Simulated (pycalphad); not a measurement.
Effect of Cu content in Ni-Cu

Source of the numbers: pycalphad with the COST 507 light-alloy database (1999); pressure 1 atm. The database dates from 1999; later assessments differ in places, in temperatures and in the compounds included. Phase fractions are per mole of atoms. Kinetics are ignored, which matters at the lower temperatures.

Task: One of these alloys has its liquidus at 1721 K, its solidus at 1718 K, and holds FCC_A1 1.00 at 525 K. Which?
(A) Ni-20.64Cu (at.%)
(B) Ni-10.32Cu (at.%)
(C) Ni-5.16Cu (at.%)
(D) Ni-2.58Cu (at.%)
(E) Ni-15.48Cu (at.%)

Result: D, Ni-2.58Cu (at.%). The others: Ni-5.16Cu (at.%), liquidus 1713, solidus 1709; Ni-10.32Cu (at.%), liquidus 1698, solidus 1689; Ni-15.48Cu (at.%), liquidus 1683, solidus 1669; Ni-20.64Cu (at.%), liquidus 1669, solidus 1648

FCC_A1 is fcc.
